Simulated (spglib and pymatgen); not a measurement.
**MoS₂ in P-6m2**

```cif
data_Mo3S6
_chemical_formula_sum 'Mo3 S6'
_space_group_name_H-M_alt 'P-6m2'
_space_group_IT_number 187
_space_group_name_Hall 'P -6 2'
_cell_length_a 3.18402
_cell_length_b 3.18402
_cell_length_c 28.38732
_cell_angle_alpha 90.000
_cell_angle_beta 90.000
_cell_angle_gamma 120.000
loop_
_atom_site_label
_atom_site_type_symbol
_atom_site_symmetry_multiplicity
_atom_site_Wyckoff_symbol
_atom_site_fract_x
_atom_site_fract_y
_atom_site_fract_z
_atom_site_occupancy
Mo1 Mo 1 e 0.66667 0.33333 0.00000 1
Mo2 Mo 2 h 0.33333 0.66667 0.22816 1
S1 S 2 h 0.33333 0.66667 0.05467 1
S2 S 2 i 0.66667 0.33333 0.17349 1
S3 S 2 i 0.66667 0.33333 0.28281 1
```

Task: Describe the stacking of atomic layers parallel to (101) and the surface mesh of an ideal cut.

Result: Surface mesh 3.184 Å × 28.565 Å, angle 93.2°, area 90.81 Å². The stacking repeats (up to a lateral shift) every 2.745 Å. Layers (atoms within 0.1 Å grouped), per mesh:

```json
[
 {"layer": "1", "height (Å)": "0.00", "atoms": "S", "gap to next (Å)": "0.30"},
 {"layer": "2", "height (Å)": "0.30", "atoms": "S", "gap to next (Å)": "0.43"},
 {"layer": "3", "height (Å)": "0.73", "atoms": "Mo", "gap to next (Å)": "0.48"},
 {"layer": "4", "height (Å)": "1.20", "atoms": "S", "gap to next (Å)": "0.29"},
 {"layer": "5", "height (Å)": "1.50", "atoms": "S2", "gap to next (Å)": "0.29"},
 {"layer": "6", "height (Å)": "1.79", "atoms": "S", "gap to next (Å)": "0.19"},
 {"layer": "7", "height (Å)": "1.98", "atoms": "Mo", "gap to next (Å)": "0.29"},
 {"layer": "8", "height (Å)": "2.27", "atoms": "Mo", "gap to next (Å)": "0.48"}
]
```

Structure: Materials Project mp-1025874, relaxed with DFT. Worked out with spglib and pymatgen to 0.01 Å.
